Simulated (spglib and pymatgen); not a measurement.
Ta6TeSe2: a form to analyse

```
Ta6TeSe2
1.0
    7.22346    -2.40019     0.00000
    7.22346     2.40019     0.00000
   -0.22009     0.00000    10.80949
Ta Te Se
12 2 4
Direct
  0.58690   0.58690   0.22150
  0.41310   0.41310   0.77850
  0.91890   0.91890   0.21740
  0.08110   0.08110   0.78260
  0.25180   0.25180   0.21940
  0.74820   0.74820   0.78060
  0.58250   0.58250   0.93160
  0.41750   0.41750   0.06840
  0.91610   0.91610   0.92560
  0.08390   0.08390   0.07440
  0.24870   0.24870   0.92990
  0.75130   0.75130   0.07010
  0.91240   0.91240   0.63330
  0.08760   0.08760   0.36670
  0.24440   0.24440   0.66850
  0.75560   0.75560   0.33150
  0.58040   0.58040   0.67240
  0.41960   0.41960   0.32760
```

Task: Give the reciprocal lattice vectors (with 2π) and the volume of the Brillouin zone.

Result: rows in 1/Å:
```
 0.4349  -1.3089   0.0089
 0.4349   1.3089   0.0089
 0.0000   0.0000   0.5813
```

Zone volume 0.6618 Å⁻³.

Task: How many irreducible k-points remain of a Γ-centred 8×8×4 mesh, with time reversal?

Result: 78 of 256.

Coordinates from mp-1218083 of the Materials Project (computed, not measured). Worked out with spglib and pymatgen to 0.01 Å.
